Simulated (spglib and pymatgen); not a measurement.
Space group Amm2 (No. 38); a = 3.6537 Å, b = 11.1882 Å, c = 6.3206 Å, α = β = γ = 90.00°

```json
[
 {"atom": "Mn", "site": "2b", "symmetry": "mm2", "x": "0.5000", "y": "0.5000", "z": "0.9129"},
 {"atom": "Mn", "site": "4e", "symmetry": "m..", "x": "0.5000", "y": "0.2979", "z": "0.2956"},
 {"atom": "Co", "site": "2a", "symmetry": "mm2", "x": "0.0000", "y": "0.0000", "z": "0.7401"},
 {"atom": "As", "site": "4d", "symmetry": "m..", "x": "0.0000", "y": "0.3385", "z": "0.0097"},
 {"atom": "As", "site": "2b", "symmetry": "mm2", "x": "0.5000", "y": "0.5000", "z": "0.4806"},
 {"atom": "Rh", "site": "4d", "symmetry": "m..", "x": "0.0000", "y": "0.1308", "z": "0.1280"}
]
```

Do the factor-group analysis of the Γ-point phonons.

Point group mm2, 9 atoms in the primitive cell, 27 modes. Γ = 9A1 + 3A2 + 6B1 + 9B2. Acoustic: A1 + B1 + B2. IR active: 8A1 + 5B1 + 8B2. Raman active: 8A1 + 3A2 + 5B1 + 8B2. Silent: none. (Labels as in phonopy's character tables, standard setting.)

Coordinates from mp-1221779 of the Materials Project (computed, not measured). By spglib and pymatgen, symprec 0.01 Å.
